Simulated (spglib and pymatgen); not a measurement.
# KCd₄As₃ structure problem

Space group R-3m, hexagonal axes (No. 166); a = 4.4993 Å, b = 4.4993 Å, c = 36.2721 Å, α = 90.00°, β = 90.00°, γ = 120.00°

| atom | site | symmetry | x | y | z |
|---|---|---|---|---|---|
| K | 3b | -3m | 0.0000 | 0.0000 | 0.5000 |
| Cd | 6c | 3m | 0.0000 | 0.0000 | 0.0891 |
| Cd | 6c | 3m | 0.0000 | 0.0000 | 0.3014 |
| As | 6c | 3m | 0.0000 | 0.0000 | 0.2280 |
| As | 3a | -3m | 0.0000 | 0.0000 | 0.0000 |

**Question.** List the spots of the zero-order Laue zone for the beam along [010].

**Answer.** one of each Friedel pair, out to 0.51 1/Å (kinematic intensities, thin crystal, no double diffraction; above 0.5 % of the strongest):

| hkl | g (1/Å) | d (Å) | I (%) |
|---|---|---|---|
| 003 | 0.083 | 12.091 | 5.6 |
| 006 | 0.165 | 6.045 | 5.5 |
| 009 | 0.248 | 4.030 | 24 |
| 101 | 0.258 | 3.874 | 14 |
| 1 0 -2 | 0.262 | 3.810 | 4.5 |
| 104 | 0.279 | 3.580 | 28 |
| 1 0 -5 | 0.291 | 3.433 | 48 |
| 107 | 0.321 | 3.114 | 5.6 |
| 0 0 12 | 0.331 | 3.023 | 14 |
| 1 0 10 | 0.377 | 2.655 | 100 |
| 0 0 15 | 0.414 | 2.418 | 72 |
| 1 0 13 | 0.441 | 2.269 | 75 |
| 1 0 -14 | 0.464 | 2.157 | 17 |
| 0 0 18 | 0.496 | 2.015 | 2.9 |
| 1 0 16 | 0.510 | 1.959 | 0.7 |
| 2 0 -1 | 0.514 | 1.945 | 6.0 |

Coordinates from mp-1080452 of the Materials Project (computed, not measured). By spglib and pymatgen, symprec 0.01 Å.
